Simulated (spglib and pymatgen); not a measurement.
A powder of DyMg2 is hexagonal.

Simulated powder pattern, Cu Kα, λ = 1.54184 Å (kinematic, ideal powder, no thermal factors, no anomalous dispersion; the 18 strongest lines at most, above 1 %, up to 2θ = 90°):

```csv
2θ (°),I/Imax (%)
17.00,43
18.11,24
19.28,31
24.94,22
29.66,80
32.35,100
34.39,16
34.98,76
35.62,30
44.46,20
49.72,20
52.64,16
54.36,45
56.13,19
58.97,22
61.59,17
67.39,16
71.30,20
```

Task: Index the lines and give the lattice centring and cell parameters.

Result: Centring P, a = b = 6.023 Å, c = 9.795 Å, α = β = 90.00°, γ = 120.00°. Lines: 17.00° (1 0 -1 0), 18.11° (0002), 19.28° (1 0 -1 1), 24.94° (1 0 -1 2), 29.66° (1 1 -2 0), 32.35° (1 0 -1 3), 34.39° (2 0 -2 0), 34.98° (1 1 -2 2), 35.62° (2 0 -2 1), 44.46° (2 0 -2 3), 49.72° (1 0 -1 5), 52.64° (3 0 -3 0), 54.36° (2 1 -3 3), 56.13° (3 0 -3 2), 58.97° (2 0 -2 5), 61.59° (2 2 -4 0), 67.39° (2 1 -3 5), 71.30° (3 1 -4 3). The structure behind the pattern has space group P6₃/mmc (No. 194); the lines alone need not fix it.

Structure: Materials Project mp-30602, relaxed with DFT. (spglib and pymatgen; tolerance 0.01 Å.)
